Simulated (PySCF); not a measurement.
Re(O)3(Cl) anion (ClO3Re), SMILES [Re]([Cl])(=[O])(=[O])=[O] (connectivity only; charge and spin as stated), charge -1, multiplicity 2.

Coordinates come from a PBE-D3(BJ)/def2-SVPD optimisation. The multiplicity is an assumed one; no other spin state was optimised. The isomer is the one that the SMILES or the coordinates give; other isomers of the formula were not compared. The def2 effective core potentials stand for the cores of Re; spin–orbit coupling is left out.

Computed with PBE-D3(BJ)/def2-SVPD run with PySCF.

Frequencies are harmonic and unscaled.

```tsv
mode	ν (cm⁻¹)	IR (km/mol)	moving atoms (share of kinetic energy)
1	120	8.1	O 61 %, Cl 26 %, Re 13 %
2	147	8.6	O 65 %, Cl 25 %, Re 11 %
3	237	20.3	Cl 50 %, O 47 %
4	261	64.5	O 51 %, Re 27 %, Cl 21 %
5	282	1.4	O 82 %, Cl 14 %
6	322	4.1	O 95 %
7	847	243.2	O 89 %, Re 11 %
8	885	201.1	O 90 %, Re 10 %
9	918	78.3	O 98 %
```
